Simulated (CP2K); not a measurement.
Consider 2-borylpyridine at its PBE geometry (Å).

```xyz
13

B     2.4234   -0.2036    0.2269
C     0.8795   -0.1543    0.1381
C     0.2312    0.8657   -0.5913
C    -1.1623    0.9013   -0.6655
C    -1.8776   -0.0931   -0.0021
C    -1.1684   -1.0780    0.7053
N     0.1641   -1.1280    0.7875
H     3.0691    0.6388   -0.3329
H     2.9636   -1.0713    0.8452
H     0.8337    1.6229   -1.0936
H    -1.6773    1.6834   -1.2242
H    -2.9673   -0.1163   -0.0253
H    -1.7116   -1.8674    1.2320
```

Method: CP2K XAS_TDP, all-electron GAPW, PBEh(45%), aug-cc-pVDZ, TDA, GW2X-corrected core level, no relativity.

Where do the B K-edge lines lie, and how strong are they?

Leading lines: B1 190.51 eV. The leading line of an atom is its first one with 35 % of the strongest within 2.5 eV of its lowest line over the strength cut. Core ionisation energies at this level: B1 197.78 eV.

The first six lines of each atom with a strength over 0.0015:

```tsv
atom	energy (eV)	states	strength, one atom	above the computed threshold
B1 (bonded to C and 2 H)	190.51	1	0.0674	
	195.34	1	0.0016	
	195.70	1	0.0036	
	196.28	1	0.0053	
	196.85	1	0.0029	
	196.93	1	0.0070
```

Lines are vertical, at one geometry, with no vibrational structure. GW2X ionisation energies and lines can be off by 1 to 2 eV either way, and a good line position may hide errors that cancel. These values hold no scalar relativity. Rydberg lines, and the discretised continuum above threshold, depend on the basis and the box.

Run time: 37 s on 2 threads of Arm Neoverse V1, shared host (CP2K, core-level spectrum, PBEh(45%), all-electron, C5H6BN, 13 atoms, basis aug-cc-pVDZ).

[Banner, clock and machine lines of the logs are left out without a mark of their own.]

[Logs are printed without paths, hosts, clocks, repeated set-up lines and the standing remarks that a program may print on its own settings, such as how far it seeks lower states.]

[Hosts, paths, dates, database ids (printed as entryN), source tags and the programs' standing remarks are cut or masked in the printed files.]
